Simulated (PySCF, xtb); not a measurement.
C4H7FO, SMILES O[C@H]1C[C@@H](F)C1.

GFN2-xTB in xtb 6.7.1 at its own geometry gives an orbital gap of 11.56 eV and a dipole moment of 3.18 D.

Geometry: PBE0-D3(BJ)/def2-SVP. The structure was generated by enumeration; whether it is a known compound was not checked. The values are those of a single conformer.

### Question
What does PySCF with PBE/def2-TZVP give? (The exact figures need the calculation; the answer reports its results.)

### Answer
gap 6.25 eV (levels -6.26 and -0.01 eV), dipole 2.52 D.
